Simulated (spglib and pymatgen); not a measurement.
# LuBiTe$_{3}$: one structure

```cif
data_Bi3Lu3Te9
_chemical_formula_sum 'Lu3 Bi3 Te9'
_space_group_name_H-M_alt 'R3m :H'
_space_group_IT_number 160
_space_group_name_Hall 'R 3 -2"'
_cell_length_a 4.36915
_cell_length_b 4.36915
_cell_length_c 31.82050
_cell_angle_alpha 90.000
_cell_angle_beta 90.000
_cell_angle_gamma 120.000
loop_
_atom_site_label
_atom_site_type_symbol
_atom_site_symmetry_multiplicity
_atom_site_Wyckoff_symbol
_atom_site_fract_x
_atom_site_fract_y
_atom_site_fract_z
_atom_site_occupancy
Lu1 Lu 3 a 0.00000 0.00000 0.60237 1
Bi1 Bi 3 a 0.00000 0.00000 0.39780 1
Te1 Te 3 a 0.00000 0.00000 0.99510 1
Te2 Te 3 a 0.00000 0.00000 0.78499 1
Te3 Te 3 a 0.00000 0.00000 0.21972 1
```

Task: Which lines does a powder of this crystal give with neutron radiation (λ = 1.5401 Å)?

Result: Simulated powder pattern, neutron, λ = 1.5401 Å (kinematic, ideal powder, no thermal factors, coherent scattering alone; the 30 strongest lines at most, above 1 %, up to 2θ = 90°):

```csv
2θ (°),I/Imax (%),hkl
8.33,7.5,(0003)
16.70,9.0,(0006)
27.39,100,(0 1 -1 5)
32.63,9.5,(0 1 -1 8)
36.87,41,(1 0 -1 10)
39.15,11,(0 1 -1 11)
41.28,52,(1 1 -2 0)
42.57,6.1,(0 0 0 15)
44.01,14,(1 0 -1 13)
44.82,8.4,(1 1 -2 6)
50.25,33,(2 0 -2 5)
51.65,5.7,(0 0 0 18)
51.88,9.3,(1 0 -1 16)
56.53,20,(0 2 -2 10)
58.20,5.8,(2 0 -2 11)
60.79,20,(1 1 -2 15)
61.92,8.0,(0 2 -2 13)
66.99,43,(1 2 -3 5)
68.16,23,(1 1 -2 18)
68.36,6.1,(0 2 -2 16)
69.81,5.3,(1 2 -3 8)
72.36,28,(2 1 -3 10)
72.69,12,(0 1 -1 23)
73.83,8.4,(1 2 -3 11)
75.26,21,(3 0 -3 0)
76.41,9.5,(1 1 -2 21)
77.16,12,(2 1 -3 13)
83.09,9.7,(2 1 -3 16)
87.19,9.9,(2 0 -2 23)
89.66,17,(2 2 -4 0)
```

Structure: Materials Project mp-1222293, relaxed with DFT. By spglib and pymatgen, symprec 0.01 Å.
